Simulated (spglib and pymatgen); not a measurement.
## Pr(P$_{3}$Ru)$_{4}$ structure problem

```
Pr(P3Ru)4
1.0
   -4.03606     4.03606     4.03606
    4.03606    -4.03606     4.03606
    4.03606     4.03606    -4.03606
Pr P Ru
1 12 4
Direct
  0.00000   0.00000   0.00000
  0.78502   0.14340   0.64162
  0.21498   0.85660   0.35838
  0.50178   0.14340   0.35838
  0.49822   0.85660   0.64162
  0.64162   0.78502   0.14340
  0.35838   0.21498   0.85660
  0.35838   0.50178   0.14340
  0.64162   0.49822   0.85660
  0.14340   0.64162   0.78502
  0.85660   0.35838   0.21498
  0.14340   0.35838   0.50178
  0.85660   0.64162   0.49822
  0.00000   0.50000   0.00000
  0.50000   0.00000   0.00000
  0.00000   0.00000   0.50000
  0.50000   0.50000   0.50000
```

### Question
Give the reciprocal lattice vectors (with 2π) and the volume of the Brillouin zone.

### Answer
rows in 1/Å:
```
0.0000  0.7784  0.7784
0.7784  0.0000  0.7784
0.7784  0.7784  0.0000
```

Zone volume 0.9432 Å⁻³.

### Question
Reduce the Γ-centred 8×8×8 Monkhorst–Pack mesh by symmetry and time reversal: how many points are left?

### Answer
35 of 512.

Structure: Materials Project mp-4341, relaxed with DFT. Worked out with spglib and pymatgen to 0.01 Å.
